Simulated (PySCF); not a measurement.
Gas-phase reaction: 2 WOF₄ + F₂ + 2 HF → 2 WF₆ + 2 OH

Energies from PySCF, thermal terms from the rigid-rotor harmonic-oscillator model, ideal gas at 1 bar. † marks an energy on the PBE0/def2-TZVP geometry and frequencies. CCSD(T) freezes the core. Open shells (unrestricted): OH (multiplicity 2, electronic degeneracy 4); the rest are closed-shell singlets. Spin-orbit splitting is ignored; it lowers the true energy and changes the entropy of OH. B3LYP is the form with VWN-RPA correlation. W: scalar-relativistic def2 core potential, no spin-orbit coupling. CCSD(T) isn't extrapolated to the basis-set limit. The harmonic model lacks anharmonicity and excited electronic states, which grow with temperature; levels with a mode under 35 cm⁻¹ are left out. Soft modes under 120 cm⁻¹ make the harmonic entropy rough for WOF₄. Warning, large T1 diagnostic: WF₆, WOF₄ (CCSD(T)/def2-SVP†).

ΔH° and ΔS° at 298 K: B3LYP/def2-TZVP† -109 kJ, -158 J/K; BLYP/def2-TZVP† -75 kJ, -158 J/K; CCSD(T)/def2-SVP† -79 kJ, -158 J/K.

**Question.** With the heat capacities included, give log10 K (1 bar) at 500, 800, 1200, 1600, 1800 K from B3LYP/def2-TZVP†, BLYP/def2-TZVP†, CCSD(T)/def2-SVP†.

**Answer.** 
```tsv
T (K)	B3LYP/def2-TZVP†	BLYP/def2-TZVP†	CCSD(T)/def2-SVP†
500	3.2	-0.3	0.1
800	-0.9	-3.1	-2.8
1200	-3.0	-4.5	-4.3
1600	-4.1	-5.1	-5.0
1800	-4.4	-5.3	-5.2
```
